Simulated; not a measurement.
# How AgS (hypothetical, Fm-3m) expands on warming, part 2 of 3

Wanted: α(T), C_P(T) and B(T) of AgS (hypothetical) in the quasi-harmonic approximation. The crystal structure is hypothetical: it was made by swapping elements on a known structure type.

DFT PBEsol, scalar-relativistic, plane waves, PAW.

So far. Step 2 (Probe on a coarse mesh): The start is under 39 GPa at this level and looks like a metal on this mesh. Step 5 (Tight relaxation): The residual pressure is -0.0020 GPa, small enough for phonons.

### 6. Phonons on strained cells, q-mesh 2×2×2

The study relaxes the crystal at several strains, solves the phonons on some of them and minimises the free energy at each temperature (static energy, vibrations, the electrons in a metal, and PV under a set pressure); the q-mesh sets how far the force constants reach.

input.yaml

```yaml
crystal:
  lattice:
    - [0.0, 2.5894775758, 2.5894775758]
    - [2.5894775758, 0.0, 2.5894775758]
    - [2.5894775758, 2.5894775758, 0.0]
  atoms:
    - { symbol: Ag, position: [0.0, 0.0, 0.0] }
    - { symbol: S, position: [0.5, 0.5, 0.5] }
kpoints:
  mp_grid: { grid: [16, 16, 16] }
hamiltonian:
  xc: pbesol
scf:
  occupations: { method: methfessel_paxton, width: 0.2 }
output:
  eigenvalues: true
phonons:
  method: dfpt
  qmesh: [2, 2, 2]
  temperatures: { t_max: 800.0, t_step: 50 }
  thermal_expansion: {}
```

Command:

```sh
dft run input.yaml --threads 4 --pin off --max-ram 8192MiB --backend cpu --events-out ev --progress --plain --runs-dir out
```

Numbers of over 12 decimals in the logs are rounded to 6 here.

Log:

```text
The last accepted step is kept in <dir> (removed where the run ends without a failure and the disk answers)
Engine: dft, aarch64-unknown-linux-gnu
Pseudopotentials: kind: paw
Pseudopotential: Ag, paw, valence charge 19, recommended cutoff 420 eV (normal), Ag.paw
Pseudopotential: S, paw, valence charge 6, recommended cutoff 420 eV (normal), S.paw
Functional definition: PBEsol
  exchange = pbesol_x
  correlation = pbesol_c
Crystal: 2 atoms, lattice volume = 34.727 Å³
Basis set: ecut = 487.2 eV, 869 PW (Γ), exchange–correlation on 54×54×54 points (8 copies of the dense FFT grid, shifted against one another)
Bands: 17, of which v1, the nominal top of the filled ones, is band 13 counted from 1 (12 counted from 0)
Symmetry: 48 space group operations
Space group: Fm-3m (ITA 225), of the structure as read, at distance tolerance 3.3e-5 Å
k-points: 145 of 4096
Non-local potential: Ag, projectors of the file, l = 0: 3, l = 1: 2, l = 2: 2, l = 3: 1
Non-local potential: S, projectors of the file, l = 0: 2, l = 1: 2, l = 2: 2
PAW form: soft (Blöchl's): semilocal exchange-correlation on the pseudo side does not see the compensation charge
PAW frozen core: Ag, regenerated for the run's functional, and the local potential with it (the file was generated under x = pbe(κ = 0.804, μ = 0.219515), c = pbe(β = 0.066725))
PAW frozen core: S, regenerated for the run's functional, and the local potential with it (the file was generated under x = pbe(κ = 0.804, μ = 0.219515), c = pbe(β = 0.066725))
PAW one-centre angular grid: Ag, 590 points (default); XC on 64 Gauss nodes
PAW one-centre angular grid: S, 110 points (default); XC on 64 Gauss nodes
Initial density: superposition of atomic densities (neutral atoms: chi_scale 0, normalization atom), corrected by the library's trained network
Initial wavefunctions: pseudopotential atomic-orbital guess
Functional: x = pbesol(κ = 0.804, μ = 0.123457), c = pbesol(β = 0.046)
SCF iter   1: F=—  HF=-8407.128911 eV  |F-HF|=—  |Δ(HF+E_count)|=         —  Δρ=6.91e-3  dr2=1.64e-2  ethr=1.77e-3  ⟨swp⟩=5.0  Hψ=11890  notcnv=0
preconditioner: auto → Kerker (q_TF=auto, 2.583 Å⁻¹)  [metal: Δε(μ)=0.056 eV  Ē_g=11.431 eV  σ=0.200 eV  W_gap=0.23  n_scr=14 (ndim 8)  ℏωp=26.0 eV  f_vac=0.000  D(μ)=0.87/eV (n_scr^D=8)]
SCF iter   2: F=—  HF=-8407.124750 eV  |F-HF|=—  |Δ(HF+E_count)|=   4.16e-3  S|Δr|=    0.00e0  Δρ=3.22e-3  dr2=4.54e-3  ethr=6.57e-5  ⟨swp⟩=2.0  Hψ=4684  notcnv=0
SCF iter   3: F=—  HF=-8407.123388 eV  |F-HF|=—  |Δ(HF+E_count)|=   1.36e-3  S|Δr|=    0.00e0  Δρ=8.93e-4  dr2=2.86e-4  ethr=1.82e-5  ⟨swp⟩=2.1  Hψ=3473  notcnv=0
[...]
Free energy (F): -8407.123323 eV
Harris-Foulkes:  -8407.123323 eV  (|F-HF|=3.64e-12)
Internal energy: -8407.124024 eV  (E = F + TS)
E sigma→0 (E₀):  -8407.123498 eV
Entropy (-TS):   0.000702 eV (0.351 meV/atom)
Fermi energy:    11.947458 eV
--- Per-component energies (eV) ---
  E_band       = -297.461221
  E_kinetic    = 632.612053
  E_local      = -2851.824842  (includes V_loc(G=0)·N_el)
  E_nonlocal   = 112.152665
  E_hartree    = 1273.205271
  E_xc         = -279.204471
  E_vxc        = -320.995963  (∫ρ·V_xc dr)
  E_paw        = -4418.597442  (= ΣΔE_a)
  E_vpaw       = -415.815806  (= ΣTr[D̂ρ^β])
  E_aug_tail   = 0.000060  (compensation charges beyond the density's cutoff)
  E_ewald      = -2875.852007
  E_core_change = 0.384688  (= ΣΔE_core)
  E_smearing   = 0.000702  (= −TS)
  E_closure    = 0.000000  (closes the sum)
  Σ components = -8407.123323   (vs F -8407.123323, Δ=0.00e0)
--- Forces (eV/Å), atoms counted from 1 ---
  atom   1  Ag    -0.00000000     0.00000000     0.00000000
  atom   2  S      0.00000000    -0.00000000    -0.00000000
  max |Σ_I F_I| component: 4.01e-30 eV/Å
--- Stress (GPa, compression-positive) ---
       -0.004470       0.000000       0.000000
        0.000000      -0.004470      -0.000000
       -0.000000      -0.000000      -0.004470
  P = ⅓ Tr σ = -0.0045 GPa (-0.045 kbar)
--- Band table (eV; the first three rows and the last of 145) ---
  k-point 0: bands = [... 9 lower, 7.6311, 10.8056, 10.8056, 10.8056, 14.5773, 22.1050, 22.1050, 22.1050]
  k-point 1: bands = [... 9 lower, 7.6480, 10.5589, 10.9099, 10.9099, 14.8701, 21.5684, 22.0769, 22.0769]
  k-point 2: bands = [... 9 lower, 7.7058, 10.0281, 11.1891, 11.1891, 15.5376, 20.7548, 21.8882, 21.8882]
  k-point 144: bands = [... 9 lower, 8.7919, 9.0715, 9.0715, 10.0023, 17.1234, 20.0550, 20.1911, 20.1911]
── thermal expansion: 3 new cells, 3 in all ──
thermal expansion: relaxation of cell 2
thermal expansion: relaxation of cell 3
── thermal expansion: 2 new cells, 5 in all ──
thermal expansion: relaxation of cell 4
thermal expansion: lower-state search of cell 4
thermal expansion: electrons of cell 4
thermal expansion: phonons of cell 4
WARN: thermal expansion: vibrations_at_or_below_zero in the phonons of 1 cell: 4
this run last wrote the structure of step 1 to <dir>
--- Relaxed structure (1 steps of the walk, 1 accepted, 0 SCFs on fresh bases) ---
  F+E_penalty+E_count = -8407.12332276 eV   max|allowed force component| = 3.254e-30 eV/Å
  atoms:
    - { symbol: Ag, position: [0.0, 0.0, 0.0] }
    - { symbol: S, position: [0.5, 0.5, 0.5] }
--- Thermal expansion: 5 cells in 2 rounds, 0 GPa ---
  no lower state was reached at cell 4; its state was not examined: fill_not_monotonic
  not told: vibrations stand at or below zero in cell 4 (1.000 modes a cell, the lowest at -82.2 cm⁻¹): the crystal is at no minimum there, or its k-points are too few: type the crystal that it becomes, another pressure, or a denser kpoints.mp_grid, in a new run
  vibrations_at_or_below_zero in the phonons of 1 cell: 4
Error: vibrations stand at or below zero in cell 4 (1.000 modes a cell, the lowest at -82.2 cm⁻¹): the crystal is at no minimum there, or its k-points are too few: type the crystal that it becomes, another pressure, or a denser kpoints.mp_grid, in a new run
[key lines of the parts left out:]
SCF converged after 9 iterations
```

Elapsed: 4.2 min, on 4 threads of Arm Neoverse N1, shared host; peak memory 1.9 GiB.

The run ended with an error.

The program's message: “vibrations stand at or below zero in cell 4 (1.000 modes a cell, the lowest at -82.2 cm⁻¹): the crystal is at no minimum there, or its k-points are too few: type the crystal that it becomes, another p …”

### 7. Phonons on strained cells, q-mesh 4×4×4

The study relaxes the crystal at several strains, solves the phonons on some of them and minimises the free energy at each temperature (static energy, vibrations, the electrons in a metal, and PV under a set pressure); the q-mesh sets how far the force constants reach.

Edit input.yaml of step 6 so:

```diff
@@ -18,3 +18,3 @@
   method: dfpt
-  qmesh: [2, 2, 2]
+  qmesh: [4, 4, 4]
   temperatures: { t_max: 800.0, t_step: 50 }
```

Log:

```text
The last accepted step is kept in <dir> (removed where the run ends without a failure and the disk answers)
Engine: dft, aarch64-unknown-linux-gnu
Pseudopotentials: kind: paw
Pseudopotential: Ag, paw, valence charge 19, recommended cutoff 420 eV (normal), Ag.paw
Pseudopotential: S, paw, valence charge 6, recommended cutoff 420 eV (normal), S.paw
Functional definition: PBEsol
  exchange = pbesol_x
  correlation = pbesol_c
Crystal: 2 atoms, lattice volume = 34.727 Å³
Basis set: ecut = 487.2 eV, 869 PW (Γ), exchange–correlation on 54×54×54 points (8 copies of the dense FFT grid, shifted against one another)
Bands: 17, of which v1, the nominal top of the filled ones, is band 13 counted from 1 (12 counted from 0)
Symmetry: 48 space group operations
Space group: Fm-3m (ITA 225), of the structure as read, at distance tolerance 3.3e-5 Å
k-points: 145 of 4096
Non-local potential: Ag, projectors of the file, l = 0: 3, l = 1: 2, l = 2: 2, l = 3: 1
Non-local potential: S, projectors of the file, l = 0: 2, l = 1: 2, l = 2: 2
PAW form: soft (Blöchl's): semilocal exchange-correlation on the pseudo side does not see the compensation charge
PAW frozen core: Ag, regenerated for the run's functional, and the local potential with it (the file was generated under x = pbe(κ = 0.804, μ = 0.219515), c = pbe(β = 0.066725))
PAW frozen core: S, regenerated for the run's functional, and the local potential with it (the file was generated under x = pbe(κ = 0.804, μ = 0.219515), c = pbe(β = 0.066725))
PAW one-centre angular grid: Ag, 590 points (default); XC on 64 Gauss nodes
PAW one-centre angular grid: S, 110 points (default); XC on 64 Gauss nodes
Initial density: superposition of atomic densities (neutral atoms: chi_scale 0, normalization atom), corrected by the library's trained network
Initial wavefunctions: pseudopotential atomic-orbital guess
Functional: x = pbesol(κ = 0.804, μ = 0.123457), c = pbesol(β = 0.046)
SCF iter   1: F=—  HF=-8407.128911 eV  |F-HF|=—  |Δ(HF+E_count)|=         —  Δρ=6.91e-3  dr2=1.64e-2  ethr=1.77e-3  ⟨swp⟩=5.0  Hψ=11890  notcnv=0
preconditioner: auto → Kerker (q_TF=auto, 2.583 Å⁻¹)  [metal: Δε(μ)=0.056 eV  Ē_g=11.431 eV  σ=0.200 eV  W_gap=0.23  n_scr=14 (ndim 8)  ℏωp=26.0 eV  f_vac=0.000  D(μ)=0.87/eV (n_scr^D=8)]
SCF iter   2: F=—  HF=-8407.124750 eV  |F-HF|=—  |Δ(HF+E_count)|=   4.16e-3  S|Δr|=    0.00e0  Δρ=3.22e-3  dr2=4.54e-3  ethr=6.57e-5  ⟨swp⟩=2.0  Hψ=4684  notcnv=0
SCF iter   3: F=—  HF=-8407.123388 eV  |F-HF|=—  |Δ(HF+E_count)|=   1.36e-3  S|Δr|=    0.00e0  Δρ=8.93e-4  dr2=2.86e-4  ethr=1.82e-5  ⟨swp⟩=2.1  Hψ=3473  notcnv=0
[...]
Free energy (F): -8407.123323 eV
Harris-Foulkes:  -8407.123323 eV  (|F-HF|=3.64e-12)
Internal energy: -8407.124024 eV  (E = F + TS)
E sigma→0 (E₀):  -8407.123498 eV
Entropy (-TS):   0.000702 eV (0.351 meV/atom)
Fermi energy:    11.947458 eV
--- Per-component energies (eV) ---
  E_band       = -297.461221
  E_kinetic    = 632.612053
  E_local      = -2851.824842  (includes V_loc(G=0)·N_el)
  E_nonlocal   = 112.152665
  E_hartree    = 1273.205271
  E_xc         = -279.204471
  E_vxc        = -320.995963  (∫ρ·V_xc dr)
  E_paw        = -4418.597442  (= ΣΔE_a)
  E_vpaw       = -415.815806  (= ΣTr[D̂ρ^β])
  E_aug_tail   = 0.000060  (compensation charges beyond the density's cutoff)
  E_ewald      = -2875.852007
  E_core_change = 0.384688  (= ΣΔE_core)
  E_smearing   = 0.000702  (= −TS)
  E_closure    = 0.000000  (closes the sum)
  Σ components = -8407.123323   (vs F -8407.123323, Δ=0.00e0)
--- Forces (eV/Å), atoms counted from 1 ---
  atom   1  Ag    -0.00000000     0.00000000     0.00000000
  atom   2  S      0.00000000    -0.00000000    -0.00000000
  max |Σ_I F_I| component: 4.01e-30 eV/Å
--- Stress (GPa, compression-positive) ---
       -0.004470       0.000000       0.000000
        0.000000      -0.004470      -0.000000
       -0.000000      -0.000000      -0.004470
  P = ⅓ Tr σ = -0.0045 GPa (-0.045 kbar)
--- Band table (eV; the first three rows and the last of 145) ---
  k-point 0: bands = [... 9 lower, 7.6311, 10.8056, 10.8056, 10.8056, 14.5773, 22.1050, 22.1050, 22.1050]
  k-point 1: bands = [... 9 lower, 7.6480, 10.5589, 10.9099, 10.9099, 14.8701, 21.5684, 22.0769, 22.0769]
  k-point 2: bands = [... 9 lower, 7.7058, 10.0281, 11.1891, 11.1891, 15.5376, 20.7548, 21.8882, 21.8882]
  k-point 144: bands = [... 9 lower, 8.7919, 9.0715, 9.0715, 10.0023, 17.1234, 20.0550, 20.1911, 20.1911]
── thermal expansion: 3 new cells, 3 in all ──
thermal expansion: relaxation of cell 2
thermal expansion: relaxation of cell 3
── thermal expansion: 2 new cells, 5 in all ──
thermal expansion: relaxation of cell 4
thermal expansion: lower-state search of cell 4
thermal expansion: electrons of cell 4
thermal expansion: phonons of cell 4
WARN: thermal expansion: vibrations_at_or_below_zero in the phonons of 1 cell: 4
this run last wrote the structure of step 1 to <dir>
--- Relaxed structure (1 steps of the walk, 1 accepted, 0 SCFs on fresh bases) ---
  F+E_penalty+E_count = -8407.12332276 eV   max|allowed force component| = 3.254e-30 eV/Å
  atoms:
    - { symbol: Ag, position: [0.0, 0.0, 0.0] }
    - { symbol: S, position: [0.5, 0.5, 0.5] }
--- Thermal expansion: 5 cells in 2 rounds, 0 GPa ---
  no lower state was reached at cell 4; its state was not examined: fill_not_monotonic
  not told: vibrations stand at or below zero in cell 4 (0.312 modes a cell, the lowest at -90.4 cm⁻¹): the crystal is at no minimum there, or its k-points are too few: type the crystal that it becomes, another pressure, or a denser kpoints.mp_grid, in a new run
  vibrations_at_or_below_zero in the phonons of 1 cell: 4
Error: vibrations stand at or below zero in cell 4 (0.312 modes a cell, the lowest at -90.4 cm⁻¹): the crystal is at no minimum there, or its k-points are too few: type the crystal that it becomes, another pressure, or a denser kpoints.mp_grid, in a new run
[key lines of the parts left out:]
SCF converged after 9 iterations
```

It took 27 min on 4 threads; peak memory 5.4 GiB.

The run ended with an error.

The program's message: “vibrations stand at or below zero in cell 4 (0.312 modes a cell, the lowest at -90.4 cm⁻¹): the crystal is at no minimum there, or its k-points are too few: type the crystal that it becomes, another p …”

(Part 2 of 3 ends here.)

[Logs are printed without paths, hosts, clocks, repeated set-up lines and the standing remarks that a program may print on its own settings, such as how far it seeks lower states.]

[Hosts, paths, dates, database ids (printed as entryN), source tags and the programs' standing remarks are cut or masked in the printed files.]

[A step with changed settings may run another functional than the one named; its input shows which.]

[Pressures of single members of a volume series are the stress at the run's cutoff; with an incomplete basis they can lie off −dE/dV of the same runs, and they are not shown converged.]
